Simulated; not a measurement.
A set of cells, compared by their work function (top / bottom face where they differ).

Cell A: a slab of composition Al12Ni12, 24 atoms, rectangular cell of 4.24 × 8.48 Å (36.0 Å²), symmetry Pmma, 6.3 Å thick under 16 Å of vacuum, in-plane vectors held at the given values, so it may be strained; planes from bottom to top: Al3Ni3 × 4; a model cell; spin state with PBE: no moments, k-point mesh 5×3×1.
```
CELL_PARAMETERS angstrom
      4.24125     0.00000     0.00000
      0.00000     8.48250     0.00000
      0.00000     0.00000    22.06636
ATOMIC_POSITIONS crystal
  Ni 0.25000 0.00000 0.36424
  Al 0.75000 0.16667 0.35724
  Ni 0.75000 0.00000 0.45463
  Al 0.25000 0.16667 0.45265
  Ni 0.25000 0.00000 0.54537
  Al 0.75000 0.16667 0.54735
  Ni 0.75000 0.00000 0.63576
  Al 0.25000 0.16667 0.64276
  Ni 0.25000 0.33333 0.36424
  Al 0.75000 0.50000 0.35724
  Ni 0.75000 0.33333 0.45463
  Al 0.25000 0.50000 0.45265
  Ni 0.25000 0.33333 0.54537
  Al 0.75000 0.50000 0.54735
  Ni 0.75000 0.33333 0.63576
  Al 0.25000 0.50000 0.64276
  Ni 0.25000 0.66667 0.36424
  Al 0.75000 0.83333 0.35724
  Ni 0.75000 0.66667 0.45463
  Al 0.25000 0.83333 0.45265
  Ni 0.25000 0.66667 0.54537
  Al 0.75000 0.83333 0.54735
  Ni 0.75000 0.66667 0.63576
  Al 0.25000 0.83333 0.64276
```

Cell B: a slab of composition Ti16N16, 32 atoms, rectangular cell of 4.24 × 8.48 Å (36.0 Å²), symmetry P4/nmm, 6.4 Å thick under 16 Å of vacuum, in-plane vectors held at the given values, so it may be strained; planes from bottom to top: Ti4N4 × 4; a model cell; partly filled levels (a metallic host or states in the gap) with PBE; spin state with PBE: run without spin, k-point mesh 5×3×1.
```yaml
crystal:
  lattice:
    - [4.24125, 0.00000, 0.00000]
    - [0.00000, 8.48250, 0.00000]
    - [0.00000, 0.00000, 22.36188]
  atoms:
    - { symbol: Ti, position: [0.50000, 0.25000, 0.36375] }
    - { symbol: N, position: [0.00000, 0.25000, 0.35583] }
    - { symbol: Ti, position: [0.00000, 0.25000, 0.45449] }
    - { symbol: N, position: [0.50000, 0.25000, 0.45150] }
    - { symbol: Ti, position: [0.50000, 0.25000, 0.54551] }
    - { symbol: N, position: [0.00000, 0.25000, 0.54850] }
    - { symbol: Ti, position: [0.00000, 0.25000, 0.63625] }
    - { symbol: N, position: [0.50000, 0.25000, 0.64417] }
    - { symbol: Ti, position: [0.00000, 0.00000, 0.36375] }
    - { symbol: N, position: [0.50000, 0.00000, 0.35583] }
    - { symbol: Ti, position: [0.50000, 0.00000, 0.45449] }
    - { symbol: N, position: [0.00000, 0.00000, 0.45150] }
    - { symbol: Ti, position: [0.00000, 0.00000, 0.54551] }
    - { symbol: N, position: [0.50000, 0.00000, 0.54850] }
    - { symbol: Ti, position: [0.50000, 0.00000, 0.63625] }
    - { symbol: N, position: [0.00000, 0.00000, 0.64417] }
    - { symbol: Ti, position: [0.50000, 0.75000, 0.36375] }
    - { symbol: N, position: [0.00000, 0.75000, 0.35583] }
    - { symbol: Ti, position: [0.00000, 0.75000, 0.45449] }
    - { symbol: N, position: [0.50000, 0.75000, 0.45150] }
    - { symbol: Ti, position: [0.50000, 0.75000, 0.54551] }
    - { symbol: N, position: [0.00000, 0.75000, 0.54850] }
    - { symbol: Ti, position: [0.00000, 0.75000, 0.63625] }
    - { symbol: N, position: [0.50000, 0.75000, 0.64417] }
    - { symbol: Ti, position: [0.00000, 0.50000, 0.36375] }
    - { symbol: N, position: [0.50000, 0.50000, 0.35583] }
    - { symbol: Ti, position: [0.50000, 0.50000, 0.45449] }
    - { symbol: N, position: [0.00000, 0.50000, 0.45150] }
    - { symbol: Ti, position: [0.00000, 0.50000, 0.54551] }
    - { symbol: N, position: [0.50000, 0.50000, 0.54850] }
    - { symbol: Ti, position: [0.50000, 0.50000, 0.63625] }
    - { symbol: N, position: [0.00000, 0.50000, 0.64417] }
```

Computed with an electronic-structure code (plane waves, PAW), the program's default PAW set, cutoff 420 eV. The structures are at rest with PBE, within the held lattices. Neutral cells; Fermi-Dirac smearing of at most 0.05 eV in the solids, energies taken to zero width. Larger cells are relaxed from a start prepared with the learned potential CHGNet, on a coarser mesh till forces fall under 0.03 eV/Å, which some starts already meet. Cells are local rest points, mostly with their start's symmetry. No Hubbard U is applied. Values are for these cell sizes. A dispersion term ran beside these levels; it doesn't touch the electrons. Vacuum level less Fermi level; the slabs are metallic.

### Question
What does PBE give for the work function (top / bottom face where they differ) of each cell (eV)?

### Answer
```tsv
system	PBE
A	4.77
B	2.81
```

With PBE the top face's value of A exceeds that of B by 1.96 eV.

The program is an electronic-structure code.
